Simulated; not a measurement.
Output of an unnamed-code run (abridged):

```
WARN dft: RAYON_NUM_THREADS=1 ignored (pool sized by the plan → 1); use --threads N
Pseudopotentials: kind: paw
Pseudopotential: Y, paw, valence charge 11
Pseudopotential: Be, paw, valence charge 2
Pseudopotential: Si, paw, valence charge 4
Pseudopotential: O, paw, valence charge 6
Crystal: 24 atoms, lattice volume = 259.338 Å³
Basis set: ecut = 420 eV, 5065 PW (Γ), exchange–correlation on 100×100×72 points (8 copies of the dense FFT grid, shifted against one another)
Bands: 96, of which v1, the nominal top of the filled ones, is band 72 counted from 1 (71 counted from 0)
Symmetry: 8 space group operations
Space group: P-421m (ITA 113), of the structure as read, at distance tolerance 6.4e-5 Å
k-points: 9 of 36 (time reversal used)
PAW frozen core: Y, regenerated for the run's functional, and the local potential with it
PAW frozen core: Be, regenerated for the run's functional, and the local potential with it
PAW frozen core: Si, regenerated for the run's functional, and the local potential with it
PAW frozen core: O, regenerated for the run's functional, and the local potential with it
Initial density: superposition of atomic densities (neutral atoms: chi_scale 0, normalization atom), corrected by the library's trained network
Initial wavefunctions: pseudopotential atomic-orbital guess
Eigensolver: davidson
Functional: x = pbesol(κ = 0.804, μ = 0.12345679012345678), c = pbesol(β = 0.046)
SCF iter   1: F=—  HF=-24678.608512 eV  |F-HF|=—  |Δ(HF+E_count)|=         —  Δρ=1.45e-2  dr2=4.40e-1  ethr=1.77e-3  ⟨swp⟩=4.9  Hψ=3072  notcnv=0  defer=191
all-band conjugate gradients solve this SCF's bands
preconditioner: auto → Resta (q_TF=auto, 2.473 Å⁻¹)
SCF iter   2: F=—  HF=-24678.488804 eV  |F-HF|=—  |Δ(HF+E_count)|=   1.20e-1  Δρ=2.74e-3  dr2=9.75e-3  ethr=3.06e-4  ⟨swp⟩=2.0  Hψ=1402  notcnv=0  defer=193
SCF iter   3: F=—  HF=-24678.488080 eV  |F-HF|=—  |Δ(HF+E_count)|=   7.24e-4  Δρ=1.17e-3  dr2=2.29e-3  ethr=6.77e-6  ⟨swp⟩=2.0  Hψ=1133  notcnv=0  defer=197
SCF iter   4: F=—  HF=-24678.488439 eV  |F-HF|=—  |Δ(HF+E_count)|=   3.59e-4  Δρ=6.08e-4  dr2=8.02e-4  ethr=1.59e-6  ⟨swp⟩=2.0  Hψ=1132  notcnv=0  defer=197
SCF iter   5: F=—  HF=-24678.488349 eV  |F-HF|=—  |Δ(HF+E_count)|=   9.04e-5  Δρ=9.25e-5  dr2=1.90e-5  ethr=5.57e-7  ⟨swp⟩=2.0  Hψ=1113  notcnv=0  defer=168
SCF iter   6: F=—  HF=-24678.487393 eV  |F-HF|=—  |Δ(HF+E_count)|=   9.56e-4  Δρ=2.65e-5  dr2=1.46e-6  ethr=1.32e-8  ⟨swp⟩=2.0  Hψ=1206  notcnv=0  defer=164
SCF iter   7: F=—  HF=-24678.487393 eV  |F-HF|=—  |Δ(HF+E_count)|=   2.05e-7  Δρ=1.20e-5  dr2=2.67e-7  ethr=1.01e-9  ⟨swp⟩=2.0  Hψ=1138  notcnv=0  defer=164
SCF iter   8: F=-24678.487393 eV  HF=-24678.487393 eV  |F-HF|=1.08e-8  |Δ(HF+E_count)|=   2.35e-8  Δρ=3.15e-6  dr2=2.26e-8  ethr=6.94e-11  ⟨swp⟩=12.0  Hψ=4803  notcnv=0
SCF 1 converged in 8 iterations: F = -24678.487393 eV  dr2 = 2.26e-8
SCF converged after 8 iterations
Free energy (F): -24678.487393 eV
Harris-Foulkes:  -24678.487393 eV  (|F-HF|=1.08e-8)
Internal energy: -24678.487393 eV  (E = F + TS)
E sigma→0 (E₀):  -24678.487393 eV
Fermi energy:    7.181978 eV
--- Per-component energies (eV) ---
  E_band       = -419.859059
  E_kinetic    = 3863.742538
  E_local      = -6950.790777  (includes V_loc(G=0)·N_el)
  E_nonlocal   = 946.543773
  E_hartree    = 2375.791240
  E_xc         = -1908.121290
  E_vxc        = -2296.385889  (∫ρ·V_xc dr)
  E_paw        = -14458.572898  (= ΣΔE_a)
  E_vpaw       = -734.587449  (= ΣTr[D̂ρ^β])
  E_aug_tail   = 0.034999  (compensation charges beyond the density's cutoff)
  E_ewald      = -8548.305346
  E_core_change = 1.190368  (= ΣΔE_core)
  E_smearing   = -0.000000  (= −TS)
  E_closure    = 0.000000  (closes the sum)
  Σ components = -24678.487393   (vs F -24678.487393, Δ=0.00e0)
--- Forces (eV/Å), atoms counted from 1 ---
  atom   1  Y     -0.02969700     0.02969700    -0.00410180
  atom   2  Y      0.02969700     0.02969700     0.00410180
  atom   3  Y      0.02969700    -0.02969700    -0.00410180
  atom   4  Y     -0.02969700    -0.02969700     0.00410180
  atom   5  Be     0.01551533     0.01551533     0.02461955
  atom   6  Be     0.01551533    -0.01551533    -0.02461955
  atom   7  Be    -0.01551533    -0.01551533     0.02461955
  atom   8  Be    -0.01551533     0.01551533    -0.02461955
  atom   9  Si    -0.00000000     0.00000000     0.00000000
  atom  10  Si    -0.00000000    -0.00000000     0.00000000
  atom  11  O     -0.04195679    -0.01508190     0.03547028
  atom  12  O     -0.01508190     0.04195679    -0.03547028
  atom  13  O      0.04195679     0.01508190     0.03547028
  atom  14  O      0.01508190    -0.04195679    -0.03547028
  atom  15  O     -0.04195679     0.01508190    -0.03547028
  atom  16  O     -0.01508190    -0.04195679     0.03547028
  atom  17  O      0.04195679    -0.01508190    -0.03547028
  atom  18  O      0.01508190     0.04195679     0.03547028
  atom  19  O     -0.01560629     0.01560629     0.19944282
  atom  20  O      0.01560629     0.01560629    -0.19944282
  atom  21  O      0.01560629    -0.01560629     0.19944282
  atom  22  O     -0.01560629    -0.01560629    -0.19944282
  atom  23  O      0.00000000    -0.00000000    -0.29144529
  atom  24  O      0.00000000     0.00000000     0.29144529
  max |Σ_I F_I| component: 1.30e-17 eV/Å
--- Stress (GPa, compression-positive) ---
       -5.847988       0.000000       0.000000
        0.000000      -5.847988      -0.000000
        0.000000      -0.000000      -5.396861
  P = ⅓ Tr σ = -5.6976 GPa (-56.976 kbar)
  The stress holds the Pulay correction. Without it, at fixed plane waves, as pw.x and ABINIT print it: P = -6.3716 GPa
--- Band table (eV; the first three rows and the last of 9) ---
  k-point 0: bands = ["-32.5264", "-32.5054", "-32.4815", "-32.4815", "-13.3746", "-13.0233", "-12.9724", "-12.9178", "-12.9178", "-12.9029", "-12.6861", "-12.6861", "-12.6268", "-12.4865", "-12.4057", "-12.4057", "-11.3376", "-10.6756", "-9.8679", [...]
  k-point 1: bands = ["-32.5261", "-32.5052", "-32.4813", "-32.4813", "-13.3878", "-13.0374", "-13.0145", "-12.9094", "-12.9094", "-12.8517", "-12.7026", "-12.7026", "-12.6347", "-12.4871", "-12.4029", "-12.4029", "-11.1051", "-10.8491", "-9.8615", [...]
  k-point 2: bands = ["-32.5259", "-32.5050", "-32.4811", "-32.4811", "-13.4086", "-13.0752", "-13.0155", "-12.9020", "-12.9020", "-12.7948", "-12.7175", "-12.7175", "-12.6405", "-12.4886", "-12.4003", "-12.4003", "-11.0019", "-10.7866", "-10.1697", [...]
  k-point 8: bands = ["-32.5183", "-32.5131", "-32.4811", "-32.4805", "-13.2706", "-13.1704", "-12.9517", "-12.8929", "-12.8563", "-12.8053", "-12.7810", "-12.7235", "-12.6599", "-12.5908", "-12.4448", "-12.4100", "-10.9016", "-10.8546", "-9.9968", [...]
```

The structure:

```
CELL_PARAMETERS angstrom
      7.34938     0.00000     0.00000
      0.00000     7.34938     0.00000
      0.00000     0.00000     4.80136
ATOMIC_POSITIONS crystal
  Y  0.15901 0.34099 0.50751
  Y  0.34099 0.84099 0.49249
  Y  0.84099 0.65901 0.50751
  Y  0.65901 0.15901 0.49249
  Be 0.13667 0.63667 0.04016
  Be 0.63667 0.86333 0.95984
  Be 0.86333 0.36333 0.04016
  Be 0.36333 0.13667 0.95984
  Si 0.50000 0.50000 0.00000
  Si 0.00000 0.00000 0.00000
  O  0.91831 0.16291 0.19880
  O  0.16291 0.08169 0.80120
  O  0.08169 0.83709 0.19880
  O  0.83709 0.91831 0.80120
  O  0.41831 0.33709 0.80120
  O  0.66291 0.41831 0.19880
  O  0.58169 0.66291 0.80120
  O  0.33709 0.58169 0.19880
  O  0.64131 0.85869 0.29110
  O  0.85869 0.35869 0.70890
  O  0.35869 0.14131 0.29110
  O  0.14131 0.64131 0.70890
  O  0.50000 0.00000 0.81856
  O  0.00000 0.50000 0.18144
```

Task: What input produced this log?

Result: Other spellings and defaults could give the same log, and not every line can be read from it. The input that was run (DFT, PBEsol, plane waves, default PAW files made with PBE):

Input for the unnamed code:
```yaml
crystal:
  lattice:
    - [7.349380, 0.000000, 0.000000]
    - [0.000000, 7.349380, 0.000000]
    - [0.000000, 0.000000, 4.801360]
  atoms:
    - { symbol: Y, position: [0.159010, 0.340990, 0.507510] }
    - { symbol: Y, position: [0.340990, 0.840990, 0.492490] }
    - { symbol: Y, position: [0.840990, 0.659010, 0.507510] }
    - { symbol: Y, position: [0.659010, 0.159010, 0.492490] }
    - { symbol: Be, position: [0.136670, 0.636670, 0.040160] }
    - { symbol: Be, position: [0.636670, 0.863330, 0.959840] }
    - { symbol: Be, position: [0.863330, 0.363330, 0.040160] }
    - { symbol: Be, position: [0.363330, 0.136670, 0.959840] }
    - { symbol: Si, position: [0.500000, 0.500000, 0.000000] }
    - { symbol: Si, position: [0.000000, 0.000000, 0.000000] }
    - { symbol: O, position: [0.918310, 0.162910, 0.198800] }
    - { symbol: O, position: [0.162910, 0.081690, 0.801200] }
    - { symbol: O, position: [0.081690, 0.837090, 0.198800] }
    - { symbol: O, position: [0.837090, 0.918310, 0.801200] }
    - { symbol: O, position: [0.418310, 0.337090, 0.801200] }
    - { symbol: O, position: [0.662910, 0.418310, 0.198800] }
    - { symbol: O, position: [0.581690, 0.662910, 0.801200] }
    - { symbol: O, position: [0.337090, 0.581690, 0.198800] }
    - { symbol: O, position: [0.641310, 0.858690, 0.291100] }
    - { symbol: O, position: [0.858690, 0.358690, 0.708900] }
    - { symbol: O, position: [0.358690, 0.141310, 0.291100] }
    - { symbol: O, position: [0.141310, 0.641310, 0.708900] }
    - { symbol: O, position: [0.500000, 0.000000, 0.818560] }
    - { symbol: O, position: [0.000000, 0.500000, 0.181440] }
basis:
  ecutwfc: 420.0
kpoints:
  mp_grid: { grid: [3, 3, 4] }
hamiltonian:
  xc: pbesol
  pseudopotentials: { kind: paw }
scf:
  occupations: { method: fixed }
output:
  forces: true
  eigenvalues: true
  stress: true
```

The starting cell comes from a database of computed structures (which also holds hypothetical and non-ambient phases and stackings), without a prior relaxation at this level. With a pressure of about -6 GPa the cell is away from its equilibrium volume at this level. The unnamed code's pressure includes its estimate of the finite-basis (Pulay) stress. Without the estimate this run gives -6.37 GPa.

The unnamed code is a program for electronic structure.
